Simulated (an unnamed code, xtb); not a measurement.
System: sum formula BNH, charge 1, multiplicity 1. It need not be the lowest isomer of its formula. SMILES: B#[NH+]
Geometry from a B3LYP-D3(BJ)/def2-TZVP (unnamed code) optimisation:
```
N
B 1 1.1994
H 1 1.0104 2 180.00
```
Charge +1, spin multiplicity 1.

Harmonic wavenumbers from GFN2-xTB (xtb, at its own minimum), cm⁻¹: 491, 491, 2154, 3238.

Give the harmonic wavenumbers at B3LYP-D3(BJ)/def2-TZVP (unnamed code, finite differences of forces, unscaled).

533, 533, 2084, 3650 cm⁻¹. Zero-point energy 9.7 kcal/mol.

From these and the geometry, give the ideal-gas thermochemistry at 298.15 K and 1 atm (rigid rotor, harmonic oscillator).

Point group C∞v, rotational symmetry number 1. Rotational constants 45.72, 45.72 GHz. S(trans) 35.68, S(rot) 11.75, S(vib) 1.16, S(elec, spin only) 0.00, S 48.6 cal/(mol K). H(298) - H(0) 2.33 kcal/mol; G - E(el) -2.4 kcal/mol.
